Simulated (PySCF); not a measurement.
Gas-phase reaction: MoF₆ + O = MoOF₄ + F₂

Method: PySCF energies plus ideal-gas RRHO corrections (1 bar). † marks an energy on the PBE0/def2-TZVP geometry and frequencies. Open shells (unrestricted): O (multiplicity 3, electronic degeneracy 9); the rest are closed-shell singlets. Spin-orbit splitting is ignored; it lowers the true energy and changes the entropy of O. B3LYP is the form with VWN-RPA correlation. Mo: scalar-relativistic def2 core potential, no spin-orbit coupling. The harmonic model lacks anharmonicity and excited electronic states, which grow with temperature; levels with a mode under 35 cm⁻¹ are left out. Soft modes under 120 cm⁻¹ make the harmonic entropy rough for MoF₆, MoOF₄.

ΔH° and ΔS° at 298 K: B3LYP/def2-TZVP† 30 kJ, 26 J/K; BLYP/def2-TZVP† 3 kJ, 26 J/K; HF/def2-TZVP† 242 kJ, 26 J/K; M06-2X/def2-TZVP† 12 kJ, 26 J/K.

Task: With the heat capacities included, give log10 K (1 bar) at 500, 1000, 1400, 1600, 2500 K from B3LYP/def2-TZVP†, BLYP/def2-TZVP†, HF/def2-TZVP†, M06-2X/def2-TZVP†.

Result: 
| T (K) | B3LYP/def2-TZVP† | BLYP/def2-TZVP† | HF/def2-TZVP† | M06-2X/def2-TZVP† |
|---|---|---|---|---|
| 500 | -1.8 | 1.0 | -24.0 | 0.0 |
| 1000 | -0.5 | 0.9 | -11.6 | 0.4 |
| 1400 | -0.2 | 0.8 | -8.2 | 0.4 |
| 1600 | -0.1 | 0.7 | -7.1 | 0.4 |
| 2500 | 0.0 | 0.6 | -4.4 | 0.4 |
